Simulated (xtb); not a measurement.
A run for xtb: GFN2-xTB on C2H6BBr (SMILES CCBBr), a point of a torsion scan.

```
$ xtb mol.xyz --gfn 2 --opt vtight --chrg 0 --uhf 0 --input xcontrol
10

C     -0.80833791     0.70464021    -0.03046425
C     -0.27239674    -0.70991361    -0.18594909
B     -0.56128538    -1.44669053     1.19776208
Br     0.34677601    -0.61318316     2.79046806
H     -0.60300222     1.12970566     0.96453758
H     -1.89897505     0.68444742    -0.18826019
H     -0.34364150     1.36194087    -0.79317555
H      0.83771434    -0.59838465    -0.26796037
H     -0.71926291    -1.22295880    -1.04283626
H     -1.66890151    -1.86200182     1.34137304
$constrain
  force constant=1.0
  dihedral: 5,1,2,3,40.0
$end
```

It printed:

```
[...]
           -------------------------------------------------
          |                Calculation Setup                |
           -------------------------------------------------



           -------------------------------------------------
          |                 G F N 2 - x T B                 |
           -------------------------------------------------

        Reference                      10.1021/acs.jctc.8b01176
      * Hamiltonian:
        H0-scaling (s, p, d)           1.850000    2.230000    2.230000
        zeta-weighting                 0.500000
      * Dispersion:
        s8                             2.700000
        a1                             0.520000
        a2                             5.000000
        s9                             5.000000
      * Repulsion:
        kExp                           1.500000    1.000000
        rExp                           1.000000
      * Coulomb:
        alpha                          2.000000
        third order                    shell-resolved
        anisotropic                    true
        a3                             3.000000
        a5                             4.000000
        cn-shift                       1.200000
        cn-exp                         4.000000
        max-rad                        5.000000


          ...................................................
          :                      SETUP                      :
          :.................................................:
          :  # basis functions                  28          :
          :  # atomic orbitals                  27          :
          :  # shells                           15          :
          :  # electrons                        24          :
          :  max. iterations                   250          :
          :  Hamiltonian                  GFN2-xTB          :
          :  restarted?                      false          :
          :  GBSA solvation                  false          :
          :  PC potential                    false          :
          :  electronic temp.          300.0000000     K    :
          :  accuracy                    1.0000000          :
          :  -> integral cutoff          0.2500000E+02      :
          :  -> integral neglect         0.1000000E-07      :
          :  -> SCF convergence          0.1000000E-05 Eh   :
          :  -> wf. convergence          0.1000000E-03 e    :
          :  Broyden damping             0.4000000          :
          :  net charge                          0          :
          :  unpaired electrons                  0          :
          ...................................................

 iter      E             dE          RMSdq      gap      omega  full diag
   1    -12.5095757 -0.125096E+02  0.730E+00    5.36       0.0  T
   2    -12.5081927  0.138298E-02  0.710E+00    1.26       1.0  T
   3    -12.7413507 -0.233158E+00  0.393E+00    3.65       1.0  T
   4    -12.7768767 -0.355260E-01  0.158E+00    3.03       1.0  T
   5    -12.7655619  0.113149E-01  0.112E+00    3.49       1.0  T
   6    -12.7780195 -0.124576E-01  0.516E-01    3.05       1.0  T
   7    -12.7782631 -0.243619E-03  0.282E-01    2.96       1.0  T
   8    -12.7779021  0.360982E-03  0.326E-01    2.89       1.0  T
   9    -12.7783381 -0.435937E-03  0.175E-01    2.96       1.0  T
  10    -12.7783948 -0.567883E-04  0.755E-02    2.98       1.0  T
  11    -12.7784352 -0.403923E-04  0.166E-02    3.00       1.9  T
  12    -12.7784373 -0.211166E-05  0.262E-03    3.01      12.1  T
  13    -12.7784374 -0.771248E-07  0.114E-03    3.01      27.7  T
  14    -12.7784374 -0.119379E-08  0.142E-04    3.01     222.9  T
  15    -12.7784374 -0.551026E-10  0.731E-05    3.01     432.6  T

   *** convergence criteria satisfied after 15 iterations ***

         #    Occupation            Energy/Eh            Energy/eV
      -------------------------------------------------------------
         1        2.0000           -0.8276054             -22.5203
       ...           ...                  ...                  ...
         6        2.0000           -0.4957175             -13.4892
         7        2.0000           -0.4789955             -13.0341
         8        2.0000           -0.4675011             -12.7214
         9        2.0000           -0.4477407             -12.1836
        10        2.0000           -0.4364576             -11.8766
        11        2.0000           -0.4210863             -11.4583
        12        2.0000           -0.4053627             -11.0305 (HOMO)
        13                         -0.2947511              -8.0206 (LUMO)
        14                         -0.1193471              -3.2476
        15                          0.0282796               0.7695
        16                          0.0329620               0.8969
        17                          0.0440703               1.1992
       ...                                ...                  ...
        27                
[...]
       :::::::::::::::::::::::::::::::::::::::::::::::::::::
         ::                     SUMMARY                     ::
         :::::::::::::::::::::::::::::::::::::::::::::::::::::
         :: total energy             -12.686017758560 Eh    ::
         :: gradient norm              0.000085034093 Eh/a0 ::
         :: HOMO-LUMO gap              3.808913076830 eV    ::
         ::.................................................::
         :: SCC energy               -12.816492483041 Eh    ::
         :: -> isotropic ES            0.028150409230 Eh    ::
         :: -> anisotropic ES          0.000740335118 Eh    ::
         :: -> anisotropic XC         -0.008288967607 Eh    ::
         :: -> dispersion             -0.005162605682 Eh    ::
         :: repulsion energy           0.130464004410 Eh    ::
         :: add. restraining           0.000010720071 Eh    ::
         :: total charge              -0.000000000000 e     ::
         :::::::::::::::::::::::::::::::::::::::::::::::::::::

           -------------------------------------------------
          |                Property Printout                |
           -------------------------------------------------

    * Orbital Energies and Occupations

         #    Occupation            Energy/Eh            Energy/eV
      -------------------------------------------------------------
         1        2.0000           -0.8342331             -22.7006
         2        2.0000           -0.6211477             -16.9023
         3        2.0000           -0.5786844             -15.7468
         4        2.0000           -0.5279844             -14.3672
         5        2.0000           -0.5123879             -13.9428
         6        2.0000           -0.5050525             -13.7432
         7        2.0000           -0.4790362             -13.0352
         8        2.0000           -0.4584640             -12.4754
         9        2.0000           -0.4516935             -12.2912
        10        2.0000           -0.4415697             -12.0157
        11        2.0000           -0.4339977             -11.8097
        12        2.0000           -0.4090567             -11.1310 (HOMO)
        13                         -0.2690817              -7.3221 (LUMO)
        14                         -0.0859073              -2.3377
        15                          0.0303691               0.8264
        16                          0.0324253               0.8823
        17                          0.0359453               0.9781
        18                          0.0802097               2.1826
        19                          0.0940161               2.5583
        20                          0.1415297               3.8512
        21                          0.1512410               4.1155
        22                          0.1926959               5.2435
        23                          0.2227082               6.0602
       ...                                ...                  ...
        27                          0.8164264              22.2161
      -------------------------------------------------------------
                  HL-Gap            0.1399750 Eh            3.8089 eV
             Fermi-level           -0.3390692 Eh           -9.2265 eV

     #   Z          covCN         q      C6AA      α(0)
     1   6 C        3.750    -0.100    22.479     6.762
     2   6 C        3.739    -0.136    23.206     6.874
     3   5 B        2.688     0.320    16.835     6.891
     4  35 Br       0.868    -0.186   190.032    22.226
     5   1 H        0.925     0.044     2.392     2.419
     6   1 H        0.925     0.035     2.520     2.482
     7   1 H        0.925     0.032     2.562     2.503
     8   1 H        0.923     0.049     2.333     2.389
     9   1 H        0.924     0.043     2.408     2.427
    10   1 H        0.938    -0.101     5.577     3.692

 Mol. C6AA /au·bohr⁶  :       1410.909247
 Mol. C8AA /au·bohr⁸  :      49265.325096
 Mol. α(0) /au        :         58.664090


Wiberg/Mayer (AO) data.
largest (>0.10) Wiberg bond orders for each atom

 ---------------------------------------------------------------------------
     #   Z sym  total        # sym  WBO       # sym  WBO       # sym  WBO
 ---------------------------------------------------------------------------
     1   6 C    3.996 --     2 C    1.018     7 H    0.989     6 H    0.989
                             5 H    0.986
     2   6 C    3.980 --     3 B    1.070     1 C    1.018     9 H    0.949
                             8 H    0.933
     3   5 B    3.296 --     4 Br   1.162     2 C    1.070    10 H    0.976
     4  35 Br   1.200 --     3 B    1.162
     5   1 H    0.998 --     1 C    0.986
     6   1 H    0.999 --     1 C    0.989
     7   1 H    0.999 --     1 C    0.989
     8   1 H    0.998 --     2 C    0.933
     9   1 H    0.998 --     2 C    0.949
    10   1 H    0.990 --     3 B    0.976
 ---------------------------------------------------------------------------

Topologies differ in total number of bonds
Writing topology from bond orders to xtbtopo.mol

molecular dipole:
                 x           y           z       tot (Debye)
 q only:        0.027      -0.098      -0.565
   full:        0.048      -0.550      -1.431       3.898
molecular quadrupole (traceless):
                xx          xy          yy          xz          yz          zz
 q only:        2.306       0.131       2.009       0.913       0.454      -4.315
  q+dip:        6.732       0.859       7.033       2.379      -3.113     -13.766
   full:        7.652       0.874       6.265       2.339      -2.460     -13.917

           -------------------------------------------------
          |                Geometry Summary                 |
           -------------------------------------------------

      molecular mass/u    :      120.7836721
   center of mass at/Å    :       -0.5606938      -0.4263061       2.0247577
  moments of inertia/u·Å² :        0.4318684E+02   0.2148352E+03   0.2518578E+03
rotational constants/cm⁻¹ :        0.3903418E+00   0.7846774E-01   0.6693313E-01

 * 9 selected distances

     #   Z          #   Z                                           value/Å
     1   6 C        2   6 C                                       1.5318801
     2   6 C        3   5 B                                       1.5732977
     3   5 B        4  35 Br                                      1.8609755 (max)
     1   6 C        5   1 H                                       1.0882043
     1   6 C        6   1 H                                       1.0893247
     1   6 C        7   1 H                                       1.0870495 (min)
Note: The following floating-point exceptions are signalling: IEEE_UNDERFLOW_FLAG IEEE_DENORMAL
normal termination of xtb
     2   6 C        8   1 H                                       1.0994482
     2   6 C        9   1 H                                       1.0951001
     3   5 B       10   1 H                                       1.1738431

 * 5 distinct bonds (by element types)

   Z      Z             #   av. dist./Å        max./Å        min./Å
   1 H    5 B           1     1.1738431     1.1738431     1.1738431
   1 H    6 C           5     1.0918254     1.0994482     1.0870495
   5 B    6 C           1     1.5732977     1.5732977     1.5732977
   6 C    6 C           1     1.5318801     1.5318801     1.5318801
   5 B   35 Br          1     1.8609755     1.8609755     1.8609755


optimized geometry written to: xtbopt.xyz


           -------------------------------------------------
          | TOTAL ENERGY              -12.686017758560 Eh   |
          | GRADIENT NORM               0.000085034093 Eh/α |
          | HOMO-LUMO GAP               3.808913076830 eV   |
           -------------------------------------------------

------------------------------------------------------------------------
------------------------------------------------------------------------
 total:
 SCF:
 ANC optimizer:
```

The run finished.

Warnings raised: the energy holds the restraint's term.

Cost: very roughly 0.13 core-seconds.
